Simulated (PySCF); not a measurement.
```xyz
6

C     -0.9190     0.1416    -0.3822
Si     0.6437     0.0649     0.2568
Br     1.6474    -1.8084     0.7898
H     -1.5317    -0.7298    -0.5727
H     -1.3506     1.1070    -0.6222
H      1.5102     1.2246     0.5305
```

Charge 0, multiplicity 1.

Task: Give the Mulliken and meta-Löwdin atomic charges from PBE0-D3(BJ)/def2-TZVP (PySCF).

Result: 
```csv
atom,Mulliken (e),meta-Löwdin (e)
C1,-0.47,-0.64
Si2,0.31,0.60
Br3,-0.18,-0.21
H4,0.16,0.15
H5,0.15,0.16
H6,0.03,-0.06
```
